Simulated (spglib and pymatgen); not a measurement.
Space group P4/nmm, origin choice 1 (No. 129); a = b = 4.8397 Å, c = 10.9368 Å, α = β = γ = 90.00°

| atom | site | symmetry | x | y | z |
|---|---|---|---|---|---|
| Sr | 2c | 4mm | 0.0000 | 0.5000 | 0.2345 |
| Bi | 2b | -4m2 | 0.5000 | 0.5000 | 0.5000 |
| Bi | 2c | 4mm | 0.5000 | 0.0000 | 0.1243 |
| Pd | 2a | -4m2 | 0.0000 | 0.0000 | 0.0000 |
| Pd | 2c | 4mm | 0.5000 | 0.0000 | 0.3709 |

Which reflections appear in the electron diffraction pattern down [111]?

one of each Friedel pair, out to 0.69 1/Å (kinematic intensities, thin crystal, no double diffraction; above 0.5 % of the strongest):

| hkl | g (1/Å) | d (Å) | I (%) |
|---|---|---|---|
| 1 0 -1 | 0.226 | 4.426 | 3.8 |
| 0 1 -1 | 0.226 | 4.426 | 3.8 |
| 1 -1 0 | 0.292 | 3.422 | 8.0 |
| 1 1 -2 | 0.345 | 2.901 | 77 |
| 2 0 -2 | 0.452 | 2.213 | 11 |
| 0 2 -2 | 0.452 | 2.213 | 11 |
| 2 -1 -1 | 0.471 | 2.123 | 3.3 |
| 1 -2 1 | 0.471 | 2.123 | 3.3 |
| 2 1 -3 | 0.537 | 1.861 | 22 |
| 1 2 -3 | 0.537 | 1.861 | 22 |
| 2 -2 0 | 0.584 | 1.711 | 100 |
| 3 0 -3 | 0.678 | 1.475 | 14 |
| 0 3 -3 | 0.678 | 1.475 | 14 |
| 3 -1 -2 | 0.679 | 1.474 | 25 |
| 1 -3 2 | 0.679 | 1.474 | 25 |
| 2 2 -4 | 0.689 | 1.450 | 1.3 |

The structure is the DFT-relaxed one (GGA, GGA+U or r2SCAN) of Materials Project entry mp-1078567. Worked out with spglib and pymatgen to 0.01 Å.
